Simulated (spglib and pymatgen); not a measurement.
Simulated powder pattern, Cu Kα1, λ = 1.54056 Å (kinematic, ideal powder, no thermal factors, no anomalous dispersion; the 14 strongest lines at most, above 1 %, up to 2θ = 90°):

```
2θ (°)  I/Imax (%)
------  ----------
11.57           20
17.32           12
21.13           16
24.52          100
29.20           68
29.32           19
34.23           13
36.64           12
41.33           17
44.17           30
47.71           45
56.92           17
57.80           23
67.04           13
```

Which structure gives this pattern?
A) NaTi8O13, R-3, hexagonal axes (No. 148), a = b = 7.7227 Å, c = 14.0092 Å, α = β = 90.00°, γ = 120.00°
B) Ti4Bi2O11, C2/m (No. 12), a = 14.7243 Å, b = 3.7821 Å, c = 10.1587 Å, α = γ = 90.00°, β = 132.78°
C) Na2Ti9O19, C2/m (No. 12), a = 12.2919 Å, b = 3.8090 Å, c = 15.7982 Å, α = γ = 90.00°, β = 104.74°
D) La4Ti3O12, R-3, hexagonal axes (No. 148), a = b = 5.6022 Å, c = 26.3702 Å, α = β = 90.00°, γ = 120.00°

C, Na2Ti9O19, C2/m (No. 12), a = 12.2919 Å, b = 3.8090 Å, c = 15.7982 Å, α = γ = 90.00°, β = 104.74°

Other candidates: La4Ti3O12, DFT-relaxed, Materials Project mp-3249; NaTi8O13, DFT-relaxed, Materials Project mp-28649; Ti4Bi2O11, DFT-relaxed, Materials Project mp-28962.

The structure is the DFT-relaxed one (GGA, GGA+U or r2SCAN) of Materials Project entry mp-650929. (spglib and pymatgen; tolerance 0.01 Å.)
